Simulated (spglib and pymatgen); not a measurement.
Space group P-1 (No. 2); a = 7.045 Å, b = 7.545 Å, c = 8.108 Å, α = 84.91°, β = 75.13°, γ = 73.57°

```json
[
 {"atom": "Hg", "site": "2i", "symmetry": "1", "x": "0.1893", "y": "0.2309", "z": "0.5213"},
 {"atom": "Hg", "site": "2i", "symmetry": "1", "x": "0.7363", "y": "0.3642", "z": "0.2453"},
 {"atom": "H", "site": "2i", "symmetry": "1", "x": "0.1776", "y": "0.1030", "z": "0.1445"},
 {"atom": "H", "site": "2i", "symmetry": "1", "x": "0.1666", "y": "0.2704", "z": "0.0141"},
 {"atom": "H", "site": "2i", "symmetry": "1", "x": "0.2013", "y": "0.0296", "z": "0.8702"},
 {"atom": "H", "site": "2i", "symmetry": "1", "x": "0.5831", "y": "0.0248", "z": "0.2613"},
 {"atom": "P", "site": "2i", "symmetry": "1", "x": "0.2226", "y": "0.5364", "z": "0.1881"},
 {"atom": "P", "site": "2i", "symmetry": "1", "x": "0.3308", "y": "0.7955", "z": "0.3616"},
 {"atom": "O", "site": "2i", "symmetry": "1", "x": "0.1105", "y": "0.1632", "z": "0.0530"},
 {"atom": "O", "site": "2i", "symmetry": "1", "x": "0.0077", "y": "0.4309", "z": "0.7276"},
 {"atom": "O", "site": "2i", "symmetry": "1", "x": "0.3122", "y": "0.0041", "z": "0.3225"},
 {"atom": "O", "site": "2i", "symmetry": "1", "x": "0.1644", "y": "0.7593", "z": "0.5180"},
 {"atom": "O", "site": "2i", "symmetry": "1", "x": "0.2758", "y": "0.7325", "z": "0.1958"},
 {"atom": "O", "site": "2i", "symmetry": "1", "x": "0.3573", "y": "0.3902", "z": "0.2839"},
 {"atom": "O", "site": "2i", "symmetry": "1", "x": "0.2690", "y": "0.4865", "z": "0.0005"},
 {"atom": "O", "site": "2i", "symmetry": "1", "x": "0.4539", "y": "0.3126", "z": "0.6306"},
 {"atom": "O", "site": "2i", "symmetry": "1", "x": "0.7278", "y": "0.0250", "z": "0.2451"}
]
```

Question: How many optical modes are there at Γ, of which symmetry, and which show in IR and Raman spectra?

Answer: Point group -1, 34 atoms in the primitive cell, 102 modes. Γ = 51Ag + 51Au. Acoustic: 3Au. IR active: 48Au. Raman active: 51Ag. Silent: none. (Labels as in phonopy's character tables, standard setting.)

Coordinates from mp-757608 of the Materials Project (computed, not measured). By spglib and pymatgen, symprec 0.01 Å.
